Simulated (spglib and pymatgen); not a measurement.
**KNa(BH₄)₂ in R3**

Space group R3, hexagonal axes (No. 146); a = b = 4.557 Å, c = 22.255 Å, α = β = 90.00°, γ = 120.00°

```tsv
atom	site	symmetry	x	y	z
K	3a	3.	0.0000	0.0000	0.3526
Na	3a	3.	0.0000	0.0000	0.8565
B	3a	3.	0.0000	0.0000	0.5922
B	3a	3.	0.0000	0.0000	0.1038
H	9b	1	0.2442	0.2643	0.1215
H	3a	3.	0.0000	0.0000	0.5371
H	9b	1	0.0404	0.5193	0.2777
H	3a	3.	0.0000	0.0000	0.0484
```

Problem. Which tensor components does the point group allow?

Solution. 
| Property | Value |
|---|---|
| Point group | 3 |
| Centre of inversion | no |
| Chiral (Sohncke) group | yes |
| Spontaneous polarisation | allowed, components z |
| Dielectric tensor | 2 independent; non-zero ε11, ε22, ε33 |
| Piezoelectric tensor | 6 independent; non-zero d11, d12, d14, d15, d16, d21, d22, d24, d25, d26, d31, d32, d33 |
| Elastic tensor | 7 independent; non-zero C11, C12, C13, C14, C15, C22, C23, C24, C25, C33, C44, C46, C55, C56, C66 |

(Cartesian frame: a along x, b in the xy plane; Voigt indices.)

Coordinates from mp-568439 of the Materials Project (computed, not measured). (spglib and pymatgen; tolerance 0.01 Å.)
